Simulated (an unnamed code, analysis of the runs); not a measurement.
# A homologous series of junctions, from (C≡C)1 chain with direct metal-carbon ends, between Ni atomic chains, part 2 of 4

Wanted: G and thermopower along the series, and a fit against length.

unnamed code; DFT PBE, plane waves, PAW; relaxation of a junction, electrodes held but for their tips (the session's first sound run).

So far. Step 2 (Relaxation of the scattering region, 14 atoms, molecule …): The largest force component on a free atom ends at 0.059 eV/Å, under the limit of 0.07. The apex atoms end 4.86 Å apart, and their nearest bridge atoms lie at 1.80 Å (Ni–C) and 1.80 Å (Ni–C).

**3. The open system, 14 atoms, molecule oligoyne 1, direct metal-carbon ends, units 1**

This step: DFT PBE, plane waves, PAW; transmission of a junction between electrodes (unnamed code).

The cell is now read as a scatterer between two semi-infinite leads, named by two sites one period apart. The scattering states in its self-consistent potential are matched to the leads' states at each energy. One point across is taken, as for a wire in vacuum.

input.yaml reads:

```yaml
crystal:
  lattice:
    - [7.0, 0.0, 0.0]
    - [0.0, 7.0, 0.0]
    - [0.0, 0.0, 29.040302309]
  atoms:
    - { symbol: Ni, position: [0.5, 0.5, 0.0], spin: 1.0 }
    - { symbol: Ni, position: [0.5, 0.5, 0.075068089], spin: 1.0 }
    - { symbol: Ni, position: [0.5, 0.5, 0.150136178], spin: 1.0 }
    - { symbol: Ni, position: [0.5, 0.5, 0.225204267], spin: 1.0 }
    - { symbol: Ni, position: [0.5, 0.5, 0.3019952152], spin: 1.13 }
    - { symbol: Ni, position: [0.5, 0.5, 0.3787472974], spin: 1.02 }
    - { symbol: C, position: [0.5, 0.5, 0.4406221157], spin: 0.06 }
    - { symbol: C, position: [0.5, 0.5, 0.4843097953], spin: 0.06 }
    - { symbol: Ni, position: [0.5, 0.5, 0.5461846136], spin: 1.02 }
    - { symbol: Ni, position: [0.5, 0.5, 0.6229366958], spin: 1.13 }
    - { symbol: Ni, position: [0.5, 0.5, 0.699727644], spin: 1.0 }
    - { symbol: Ni, position: [0.5, 0.5, 0.774795733], spin: 1.0 }
    - { symbol: Ni, position: [0.5, 0.5, 0.849863822], spin: 1.0 }
    - { symbol: Ni, position: [0.5, 0.5, 0.924931911], spin: 1.0 }
magnetization:
  spin_polarized: true
kpoints:
  mp_grid: { grid: [1, 1, 3] }
scf:
  occupations: { method: fermi_dirac, width: 0.05 }
hamiltonian:
  xc: pbe
output:
  transmission:
    leads: [[13, 0]]
    e_range: [-1.0, 1.0]
    de: 0.05
    kmesh: [1, 1]
    reduced_basis: true
  dos: { projected: true, e_range: [-5, 4] }
  write_potential: true
  write_density: true
  volumetric_format: npy
basis:
  ecutwfc: "340 eV"
```

The run is started by

```bash
$ dft run input.yaml --threads 4 --pin off --max-ram 16384MiB --backend cpu --events-out ev --progress --plain --runs-dir out
```

Numbers of over 12 decimals in the logs are rounded to 6 here.

What it wrote:

```text
[...]
Crystal: 14 atoms, lattice volume = 1422.975 Å³
Basis set: ecut = 340 eV, 20347 PW (Γ)
Bands: 142, of which v1, the nominal top of the filled ones, is band 112 counted from 1 (111 counted from 0)
Symmetry: 16 space group operations
[...]
k-points: 2 of 3
[...]
Starting moments: Σ|m| = 12.42 μB on 14 of 14 sites
[...]
SCF iter   1: F=—  HF=-70515.791826 eV  |F-HF|=—  |Δ(HF+E_count)|=         —  Δρ=3.45e-2 (↑3.45e-2 ↓1.28e-2)  dr2=2.19e1  dr2_m=2.85e0  M=15.802 μB ∫|m|=15.910 μB  β_m=0.30  ethr=3.10e-3  ⟨swp⟩=7.5  Hψ=2446  notcnv=0
[...]
SCF iter  31: F=-70542.029786 eV  HF=-70542.029787 eV  |F-HF|=3.68e-8  |Δ(HF+E_count)|=   1.59e-9  Δρ=1.68e-6 (↑8.28e-8 ↓1.68e-6)  dr2=4.10e-8  dr2_m=9.13e-9  M=14.045 μB ∫|m|=14.765 μB  ethr=6.03e-12  ⟨swp⟩=10.5  Hψ=2396  notcnv=0
SCF 1 converged in 31 iterations: F = -70542.029786 eV  dr2 = 4.10e-8
[...]
transmission: 66 of 396 steps passed
transmission: 99 of 396 steps passed
[...]
transmission: 396 of 396 steps passed
Symmetry: 8 space group operations
[...]
SCF iter   3: F=—  HF=-70542.027970 eV  |F-HF|=—  |Δ(HF+E_count)|=   4.84e-3  Δρ=1.82e-3 (↑1.74e-4 ↓1.82e-3)  dr2=1.62e-1  dr2_m=1.05e-2  M=14.050 μB ∫|m|=14.777 μB  ethr=4.46e-7  ⟨swp⟩=1.0  Hψ=1623  notcnv=0
an SCF along what the orbitals of the run's state read of its open shells (or to have them read: on a GPU, or by another smearing), with 8 of the crystal's symmetry operations given up, reached no lower state that the run goes on to. This is no proof of a minimum
at 6 of the mixer's solves, the last at iteration 16, it left a direction of its history that read negative out of its fit and stepped the other way along it
WARN: The output density's exchange-correlation potential varies sharply where the density is thin. Do not read a vacuum level from v_tot or v_xc, or from such a field of the output density. On a cell that repeats whose density bears no net charge and no dipole along the vacuum's axis use v_es (v_loc + v_h of the components); under efield.dipole_correction with no amplitude use v_es + v_field, which holds any externa [...]
SCF converged after 31 iterations
Magnetization: 14.0447 μB (119.0223 up, 104.9777 down)
Absolute magnetization: 14.7672 μB (∫|ρ↑−ρ↓|, with the PAW one-centre terms)
[...]
Per-site moments (μB) at R_I (Å): [(1.095197, 0.899250), (1.085349, 0.899250), (1.122692, 0.899250), (1.062182, 0.899250), (1.134373, 0.919423), (1.027674, 0.741206), (0.060282, 0.523340), (0.060282, 0.523340), (1.027674, 0.741206), (1.134373, 0.919423), (1.062182, 0.899250), (1.122692, 0.899250), (1.085349, 0.899250), (1.095197, 0.899250)]
Free energy (F): -70542.029786 eV
[...]
Internal energy: -70541.762430 eV  (E = F + TS)
E sigma→0 (E₀):  -70541.896108 eV
Entropy (-TS):   -0.267356 eV (-19.097 meV/atom)
Fermi energy:    -2.842464 eV
[...]
--- Band table (eV) ---
  k-point 0 ↑: bands = [... 108 lower, -3.7768, -3.7699, -3.7379, -3.7119, -3.6247, -3.5890, -3.5890, -3.5364, ... 26 higher]
  k-point 1 ↑: bands = [... 108 lower, -3.7769, -3.7513, -3.7379, -3.7120, -3.6438, -3.6210, -3.6209, -3.6209, ... 26 higher]
  k-point 0 ↓: bands = [... 108 lower, -2.7386, -2.7386, -2.7184, -2.6939, -2.6662, -2.6038, -2.4490, -2.3100, ... 26 higher]
  k-point 1 ↓: bands = [... 108 lower, -2.7182, -2.6940, -2.6150, -2.5967, -2.5828, -2.5828, -2.4495, -2.4241, ... 26 higher]
--- Transmission ---
  basis      : 349 plane waves across, 33 finite elements along
  points     : 1, standing for a mesh of 1 x 1
  energies   : 41 from -1.000000 to 1.000000 eV about the Fermi level, 0.050000 eV apart; the leads are filled to 0.000000 eV, and channels, transmission and decay are at 0.000000 eV
  crystal 0  : Ni1, at the sites [13, 0], period 2.1800 Å, over 17.44 Å; its Hamiltonian steps by up to 29.5 meV: too much for a lead, lay more layers or, if its atoms are ordered, name the step of that order
    offset         : up to 0.0000 Å between an atom of the period and one for which it stands
    channels       : 1.000000e0 up, 5.000000e0 down
    conductance    : none, the energies end too early or step too widely for 300 K: set another output.transmission.e_range or a lower de, or, where they end at an eighth of basis.ecutwfc, a higher one
  junction   : crystal 0 to crystal 0, -0.40 to 26.46 Å
    transmission   : 8.375079e-2 up, 2.099531e0 down
    error estimate : 3.177670e-6 up, 8.473167e-5 down from the reduction of the transverse basis, at the most 1.169119e-3 at -1.000000 eV
[...]
```

Elapsed: 2 min, on 4 threads of Arm Neoverse V1, shared host; peak memory 2.8 GiB; 7.2 min of CPU time.

In the SCF lines HF is the Harris–Foulkes energy and dr2 the Hartree energy of the density residual, in eV; the loop may stop once dr2 is under the threshold and the program's other checks hold. Hψ counts applications of the Hamiltonian.

Numbers from this step:

```
energy at zero smearing                                       : -70541.8961 eV
total moment                                                  : 14.04 μB
absolute moment                                               : 14.77 μB
transmission at the energy nearest the Fermi level, spin up   : 0.08375
transmission at the energy nearest the Fermi level, spin down : 2.100
channels at the energy nearest the Fermi level, spin up       : 1
channels at the energy nearest the Fermi level, spin down     : 5
step of the lead's Hamiltonian                                : 29.5 meV
```

The transmission by energy, zero at the Fermi level:

| energy (eV) | spin up | spin down |
| --- | --- | --- |
| -1.000 | 2.02 | 2.07 |
| -0.900 | 1.78 | 2.13 |
| -0.800 | 1.44 | 2.18 |
| -0.700 | 0.708 | 2.21 |
| -0.600 | 0.320 | 2.22 |
| -0.500 | 0.210 | 2.22 |
| -0.450 | 0.178 | 2.20 |
| -0.350 | 0.138 | 2.10 |
| -0.250 | 0.115 | 2.00 |
| -0.150 | 0.0991 | 1.98 |
| -0.050 | 0.0881 | 2.05 |
| 0.000 | 0.0838 | 2.10 |
| 0.050 | 0.0800 | 2.16 |
| 0.150 | 0.0736 | 2.27 |
| 0.250 | 0.0684 | 2.40 |
| 0.350 | 0.0641 | 2.48 |
| 0.450 | 0.0603 | 2.36 |
| 0.500 | 0.0586 | 2.25 |
| 0.600 | 0.0555 | 1.48 |
| 0.700 | 0.0526 | 0.102 |
| 0.800 | 0.0499 | 0.0786 |
| 0.900 | 0.0474 | 0.0646 |
| 1.000 | 0.0451 | 0.0557 |

Table of open channels of the lead by energy, zero at the Fermi level:

| energy (eV) | spin up | spin down |
| --- | --- | --- |
| -1.000 | 5 | 4 |
| -0.900 | 5 | 4 |
| -0.800 | 4 | 4 |
| -0.700 | 3 | 5 |
| -0.600 | 1 | 5 |
| -0.500 | 1 | 5 |
| -0.450 | 1 | 6 |
| -0.350 | 1 | 6 |
| -0.250 | 1 | 6 |
| -0.150 | 1 | 5 |
| -0.050 | 1 | 5 |
| 0.000 | 1 | 5 |
| 0.050 | 1 | 5 |
| 0.150 | 1 | 5 |
| 0.250 | 1 | 4 |
| 0.350 | 1 | 4 |
| 0.450 | 1 | 3 |
| 0.500 | 1 | 3 |
| 0.600 | 1 | 3 |
| 0.700 | 1 | 1 |
| 0.800 | 1 | 1 |
| 0.900 | 1 | 1 |
| 1.000 | 1 | 1 |

Projected DOS an atom over height of the atomic layer and energy from the Fermi level. Layers: Ni Ni Ni Ni Ni Ni C C Ni Ni Ni Ni Ni Ni (hydrogen named only where alone); broadened by a Gaussian of 0.15 eV, since few k-points sample the long cell.

Values in states/eV, 22 rows by 14 columns, each cell a mean:
```
0.15 0.00 0.13 0.17 0.02 0.09 0.04 0.04 0.09 0.02 0.17 0.13 0.00 0.15
0.47 0.02 0.41 0.53 0.05 0.28 0.13 0.13 0.28 0.05 0.53 0.41 0.02 0.47
0.55 0.39 0.46 0.55 0.36 0.44 0.18 0.18 0.44 0.36 0.55 0.46 0.39 0.55
1.43 1.55 1.25 1.50 1.40 1.25 0.47 0.47 1.25 1.40 1.50 1.25 1.55 1.43
2.10 2.39 2.18 2.48 2.32 2.34 0.41 0.41 2.34 2.32 2.48 2.18 2.39 2.10
3.12 2.83 3.04 3.32 2.87 3.96 0.32 0.32 3.96 2.87 3.32 3.04 2.83 3.12
3.60 3.67 3.49 3.76 3.74 4.38 0.92 0.92 4.38 3.74 3.76 3.49 3.67 3.60
4.18 4.23 3.85 3.88 4.01 3.54 1.01 1.01 3.54 4.01 3.88 3.85 4.23 4.18
4.38 4.29 4.57 5.08 3.98 4.19 0.57 0.57 4.19 3.98 5.08 4.57 4.29 4.38
4.77 4.84 4.51 5.17 4.98 4.54 0.51 0.51 4.54 4.98 5.17 4.51 4.84 4.77
4.17 4.30 4.42 3.96 4.92 2.58 0.42 0.42 2.58 4.92 3.96 4.42 4.30 4.17
2.86 2.78 3.07 1.93 3.17 1.49 0.96 0.96 1.49 3.17 1.93 3.07 2.78 2.86
1.05 1.10 0.98 1.03 1.42 1.54 1.30 1.30 1.54 1.42 1.03 0.98 1.10 1.05
1.21 1.15 1.21 1.23 1.66 1.14 0.44 0.44 1.14 1.66 1.23 1.21 1.15 1.21
1.46 1.48 1.68 1.31 1.42 1.42 0.67 0.67 1.42 1.42 1.31 1.68 1.48 1.46
0.95 0.97 0.76 0.94 0.88 0.69 0.43 0.43 0.69 0.88 0.94 0.76 0.97 0.95
0.37 0.46 0.56 0.63 0.36 0.06 0.10 0.10 0.06 0.36 0.63 0.56 0.46 0.37
0.69 0.52 0.59 0.56 0.24 0.03 0.07 0.07 0.03 0.24 0.56 0.59 0.52 0.69
0.30 0.48 0.55 0.34 0.14 0.23 0.25 0.25 0.23 0.14 0.34 0.55 0.48 0.30
0.44 0.46 0.37 0.20 0.17 0.53 0.52 0.52 0.53 0.17 0.20 0.37 0.46 0.44
0.11 0.10 0.07 0.07 0.16 0.56 0.43 0.43 0.56 0.16 0.07 0.07 0.10 0.11
0.00 0.00 0.01 0.02 0.07 0.24 0.18 0.18 0.24 0.07 0.02 0.01 0.00 0.00
```
Columns: height of the atomic layer (Å) from 0 to 26.9 (not evenly spaced); rows upwards: energy from the Fermi level (eV) from -4.97 to 1.47.

The transmission at the computed energy nearest the Fermi level is 0.0838 and 2.10 for spin up and down, with 1 spin-up and 5 spin-down channels open in the lead. The value hangs on where a semilocal functional puts the molecule's levels, which is known only roughly. The lead's Hamiltonian steps by 29.5 meV, which the program calls too much for a lead.

**4. Conductance and thermopower from T(E), 14 atoms**

This step: Landauer integrals over the computed T(E), interpolated linearly between its energies (analysis of the runs above).

Conductance and thermopower are moments of T(E) over the thermal window; sliding the window along E stands for a gate that leaves T(E) rigid.

Numbers from this step:

```yaml
conductance_at_300_k_interpolated_from_t_e: 1.093 G₀
thermopower_at_300_k: -3.298 μV/K
lorenz_number_over_l0: 1.003
spin_polarisation_of_the_transmission: -92.33 %
```

T(E) held rigid; rough near sharp steps of T(E). Conductance at 300 K against shift of the leads' level:

| shift of the leads' level (eV) | conductance at 300 K (G₀) |
| --- | --- |
| -0.650 | 1.36 |
| -0.600 | 1.29 |
| -0.550 | 1.25 |
| -0.500 | 1.22 |
| -0.450 | 1.19 |
| -0.400 | 1.16 |
| -0.350 | 1.12 |
| -0.300 | 1.09 |
| -0.250 | 1.06 |
| -0.200 | 1.05 |
| -0.150 | 1.05 |
| -0.100 | 1.05 |
| -0.050 | 1.07 |
| 0.000 | 1.09 |
| 0.050 | 1.12 |
| 0.100 | 1.15 |
| 0.150 | 1.17 |
| 0.200 | 1.20 |
| 0.250 | 1.23 |
| 0.300 | 1.25 |
| 0.350 | 1.26 |
| 0.400 | 1.25 |
| 0.450 | 1.20 |
| 0.500 | 1.13 |
| 0.550 | 0.979 |
| 0.600 | 0.668 |
| 0.650 | 0.300 |

T(E) held rigid; rough near sharp steps of T(E). Table of thermopower at 300 K by shift of the leads' level:

| shift of the leads' level (eV) | thermopower at 300 K (μV/K) |
| --- | --- |
| -0.650 | 10.5 |
| -0.600 | 6.30 |
| -0.550 | 4.15 |
| -0.450 | 3.72 |
| -0.400 | 4.10 |
| -0.350 | 4.23 |
| -0.300 | 3.83 |
| -0.200 | 1.34 |
| -0.150 | -0.272 |
| -0.100 | -1.70 |
| -0.050 | -2.73 |
| 0.050 | -3.50 |
| 0.100 | -3.50 |
| 0.150 | -3.47 |
| 0.200 | -3.39 |
| 0.300 | -1.88 |
| 0.350 | 0.288 |
| 0.400 | 3.53 |
| 0.450 | 7.26 |
| 0.550 | 33.8 |
| 0.600 | 76.4 |
| 0.650 | 135 |

The two levels move by half the bias each and T(E) is held rigid. The current from the zero-bias T(E) by bias:

| bias (V) | current from the zero-bias T(E) (μA) |
| --- | --- |
| 0.000 | 0 |
| 0.100 | 8.47 |
| 0.200 | 17.0 |
| 0.300 | 25.5 |
| 0.400 | 34.2 |
| 0.500 | 43.0 |
| 0.600 | 52.0 |
| 0.700 | 61.1 |
| 0.800 | 70.4 |
| 0.900 | 79.7 |
| 1.000 | 88.9 |
| 1.100 | 97.8 |
| 1.200 | 106 |
| 1.300 | 113 |
| 1.400 | 119 |

By hand, Mott's formula: S = −(π²k²T/3e) d ln T/dE, and π²k²T/3e = 7.33 μV/K × eV at 300 K. The computed T is 2.13 at -0.050 eV and 2.24 at +0.050 eV (both spins added), so d ln T/dE ≈ 0.477 per eV and S ≈ -3.50 μV/K, against -3.30 from the integrals.

The thermopower is -3.30 μV/K. The Lorenz ratio is 1.00, where the Wiedemann-Franz law gives 1. These values rest on a semilocal level alignment and on the mesh across the current. Moving the level by up to 0.1 eV either way gives -3.5 to -1.7 μV/K.

**5. Relaxation of the scattering region, 16 atoms, molecule oligoyne 2, direct metal-carbon ends, units 2**

This step: DFT PBE, plane waves, PAW; relaxation of a junction, electrodes held but for their tips (unnamed code).

System of this step: (C≡C)2 chain with direct metal-carbon ends, between Ni atomic chains. The cell holds 16 atoms: 12 Ni and 4 C. Cell: a = 7.000 Å, b = 7.000 Å, c = 31.780 Å, α = 90.0°, β = 90.0°, γ = 90.0°. Electrodes: Ni atomic chain; the apex atoms were set 7.800 Å apart; the free molecule is C#CC#C. Regions: lower lead, 6 atoms (6 Ni); bridge, 4 atoms (4 C); upper lead, 6 atoms (6 Ni). Vacuum lies along a and b. The structure is stacked along c, and the current runs across the ab planes.

The bridge and the electrodes' tips relax, while 8 atoms stay at the lead's spacing, so that the ends still repeat as a lead. The cutoff is set under the files' recommended one to save time.

input.yaml reads:

```yaml
crystal:
  lattice:
    - [7.0, 0.0, 0.0]
    - [0.0, 7.0, 0.0]
    - [0.0, 0.0, 31.7800785951]
  atoms:
    - { symbol: Ni, position: [0.500000228, 0.50000012, 0.0], spin: 1.0 }
    - { symbol: Ni, position: [0.500000228, 0.50000012, 0.068596432], spin: 1.0 }
    - { symbol: Ni, position: [0.500000228, 0.50000012, 0.137192864], spin: 1.0 }
    - { symbol: Ni, position: [0.500000228, 0.50000012, 0.205789296], spin: 1.0 }
    - { symbol: Ni, position: [0.500000228, 0.50000012, 0.274385728], spin: 1.0 }
    - { symbol: Ni, position: [0.500000228, 0.50000012, 0.34298216], spin: 1.0 }
    - { symbol: C, position: [0.500000038, 0.499999946, 0.403712029] }
    - { symbol: C, position: [0.499999911, 0.49999988, 0.441471984] }
    - { symbol: C, position: [0.499999772, 0.499999942, 0.489931585] }
    - { symbol: C, position: [0.499999905, 0.500000094, 0.527691539] }
    - { symbol: Ni, position: [0.500000228, 0.50000012, 0.588421408], spin: 1.0 }
    - { symbol: Ni, position: [0.500000228, 0.50000012, 0.65701784], spin: 1.0 }
    - { symbol: Ni, position: [0.500000228, 0.50000012, 0.725614272], spin: 1.0 }
    - { symbol: Ni, position: [0.500000228, 0.50000012, 0.794210704], spin: 1.0 }
    - { symbol: Ni, position: [0.500000228, 0.50000012, 0.862807136], spin: 1.0 }
    - { symbol: Ni, position: [0.500000228, 0.50000012, 0.931403568], spin: 1.0 }
magnetization:
  spin_polarized: true
kpoints:
  mp_grid: { grid: [1, 1, 1] }
scf:
  occupations: { method: fermi_dirac, width: 0.1 }
hamiltonian:
  xc: pbe
relax:
  constraints: [{ sites: [0, 1, 2, 3, 12, 13, 14, 15] }]
  f_tol: 0.07
  max_steps: 30
basis:
  ecutwfc: "340 eV"
```

What it wrote:

```text
[...]
- { symbol: C, position: [0.5, 0.5, 0.444748] }
    - { symbol: C, position: [0.5, 0.5, 0.486655] }
    - { symbol: C, position: [0.5, 0.500000, 0.526443] }
    - { symbol: Ni, position: [0.5, 0.5, 0.583147] }
    - { symbol: Ni, position: [0.5, 0.5, 0.654394] }
    - { symbol: Ni, position: [0.5, 0.5, 0.725614] }
    - { symbol: Ni, position: [0.5, 0.5, 0.794211] }
    - { symbol: Ni, position: [0.5, 0.5, 0.862807] }
    - { symbol: Ni, position: [0.5, 0.5, 0.931404] }
[key lines of the parts left out:]
SCF converged after 5 iterations
Magnetization: 14.2102 μB (123.1051 up, 108.8949 down)
Free energy (F): -71042.322903 eV
Fermi energy:    -2.961792 eV
```

Run time: 1.7 min. Hardware: 4 threads; peak memory 1.5 GiB.

Relaxation path:

| step | energy less that of the first step (eV) | largest force component (eV/Å) |
| --- | --- | --- |
| 1 | 0.0000 | 9.2520 |
| 2 | -0.8070 | 3.8862 |
| 3 | -0.9866 | 2.0590 |
| 4 | -1.0732 | 0.3343 |
| 5 | -1.0756 | 0.0313 |
| 6 | -1.0756 | 0.0313 |

Forces are held to the 16 operations that the run works with; a distortion that breaks them can't arise in this run.

The atoms that moved most (Å):

| atom | dx | dy | dz | length |
| --- | --- | --- | --- | --- |
| Ni6 | 0.000 | 0.000 | 0.168 | 0.168 |
| Ni11 | 0.000 | 0.000 | -0.168 | 0.168 |
| C9 | 0.000 | 0.000 | -0.104 | 0.104 |
| C8 | 0.000 | 0.000 | 0.104 | 0.104 |
| Ni5 | 0.000 | 0.000 | 0.083 | 0.083 |
| Ni12 | 0.000 | 0.000 | -0.083 | 0.083 |
| C7 | 0.000 | 0.000 | 0.040 | 0.040 |
| C10 | 0.000 | 0.000 | -0.040 | 0.040 |

The largest force component on a free atom ends at 0.031 eV/Å, under the limit of 0.07. The apex atoms end 7.46 Å apart, and their nearest bridge atoms lie at 1.80 Å (Ni–C) and 1.80 Å (Ni–C).

(Continued in part 3 of 4.)

[Logs are printed without paths, hosts, clocks, repeated set-up lines and the standing remarks that a program may print on its own settings, such as how far it seeks lower states.]

[Hosts, paths, dates, database ids (printed as entryN), source tags and the programs' standing remarks are cut or masked in the printed files.]
